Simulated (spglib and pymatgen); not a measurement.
This cell was written in a non-standard basis with a shifted origin.

```yaml
crystal:
  lattice:
    - [11.19563, 0.00000, -7.95718]
    - [5.60180, 5.70671, 0.00000]
    - [5.60180, 0.00000, 0.00000]
  atoms:
    - { symbol: La, position: [0.83413, 0.00268, 0.63595] }
    - { symbol: La, position: [0.33413, 0.41328, 0.72535] }
    - { symbol: La, position: [0.33233, 0.91328, 0.70897] }
    - { symbol: La, position: [0.83233, 0.50268, 0.61957] }
    - { symbol: O, position: [0.34330, 0.48404, 0.21607] }
    - { symbol: O, position: [0.03714, 0.75991, 0.68090] }
    - { symbol: O, position: [0.13280, 0.67493, 0.05308] }
    - { symbol: O, position: [0.53366, 0.17493, 0.85794] }
    - { symbol: O, position: [0.82316, 0.43192, 0.12885] }
    - { symbol: O, position: [0.63280, 0.74103, 0.48698] }
    - { symbol: O, position: [0.12932, 0.15605, 0.66402] }
    - { symbol: O, position: [0.62932, 0.25991, 0.06016] }
    - { symbol: O, position: [0.03366, 0.24103, 0.29184] }
    - { symbol: O, position: [0.53714, 0.65605, 0.28476] }
    - { symbol: O, position: [0.32316, 0.98404, 0.07673] }
    - { symbol: O, position: [0.84330, 0.93192, 0.26819] }
    - { symbol: Ti, position: [0.58323, 0.45798, 0.67246] }
    - { symbol: Ti, position: [0.08323, 0.95798, 0.67246] }
    - { symbol: Zn, position: [0.58323, 0.95798, 0.67246] }
    - { symbol: Zn, position: [0.08323, 0.45798, 0.67246] }
```

**Question.** What is the symmetry of this crystal? Give space group, standard cell and sites.

**Answer.** Monoclinic, point group 2/m, Pearson symbol mP20; the primitive cell holds 20 atoms. Sites, in one of the equivalent choices of origin:

Space group P2₁/c (No. 14); a = 5.602 Å, b = 5.707 Å, c = 9.727 Å, α = γ = 90.00°, β = 125.11°

| atom | site | symmetry | x | y | z |
|---|---|---|---|---|---|
| La | 4e | 1 | 0.2591 | 0.0447 | 0.2491 |
| Ti | 2b | -1 | 0.5000 | 0.5000 | 0.5000 |
| Zn | 2c | -1 | 0.0000 | 0.0000 | 0.5000 |
| O | 4e | 1 | 0.3529 | 0.2831 | 0.0496 |
| O | 4e | 1 | 0.2643 | 0.8019 | 0.0461 |
| O | 4e | 1 | 0.1703 | 0.4739 | 0.2601 |

Structure: Materials Project mp-558528, relaxed with DFT. (spglib and pymatgen; tolerance 0.01 Å.)
